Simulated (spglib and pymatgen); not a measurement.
```cif
data_F28Ho4Pt4
_chemical_formula_sum 'Ho4 Pt4 F28'
_space_group_name_H-M_alt 'P21/c'
_space_group_IT_number 14
_space_group_name_Hall '-P 2ybc'
_cell_length_a 8.73044
_cell_length_b 5.40438
_cell_length_c 11.83167
_cell_angle_alpha 90.000
_cell_angle_beta 117.574
_cell_angle_gamma 90.000
loop_
_atom_site_label
_atom_site_type_symbol
_atom_site_symmetry_multiplicity
_atom_site_Wyckoff_symbol
_atom_site_fract_x
_atom_site_fract_y
_atom_site_fract_z
_atom_site_occupancy
Ho1 Ho 4 e 0.18620 0.73860 0.26410 1
Pt1 Pt 4 e 0.27140 0.24170 0.04240 1
F1 F 4 e 0.29500 0.06580 0.41250 1
F2 F 4 e 0.72620 0.06650 0.04240 1
F3 F 4 e 0.52190 0.22380 0.14030 1
F4 F 4 e 0.02080 0.25350 0.44900 1
F5 F 4 e 0.27720 0.54160 0.13490 1
F6 F 4 e 0.25440 0.05600 0.17690 1
F7 F 4 e 0.03370 0.40570 0.23170 1
```

Task: With the formal charges Ho +3, Pt +4, F -1, give the electrostatic site potentials and the Ewald energy per formula unit.

Result: Ewald energy -162.85 eV per HoPtF7 (-15713 kJ/mol). Potentials: Ho (4e) -28.61 V, Pt (4e) -37.72 V, F (4e at 0.295, 0.066, 0.413) 12.50 V, F (4e at 0.726, 0.067, 0.042) 13.32 V, F (4e at 0.522, 0.224, 0.140) 12.59 V, F (4e at 0.021, 0.253, 0.449) 13.17 V, F (4e at 0.277, 0.542, 0.135) 12.71 V, F (4e at 0.254, 0.056, 0.177) 13.00 V, F (4e at 0.034, 0.406, 0.232) 11.71 V (zero of potential: the cell average). This is the point-charge term alone, without repulsion, polarisation or covalency.

The structure is the DFT-relaxed one (GGA, GGA+U or r2SCAN) of Materials Project entry mp-17651. Worked out with spglib and pymatgen to 0.01 Å.
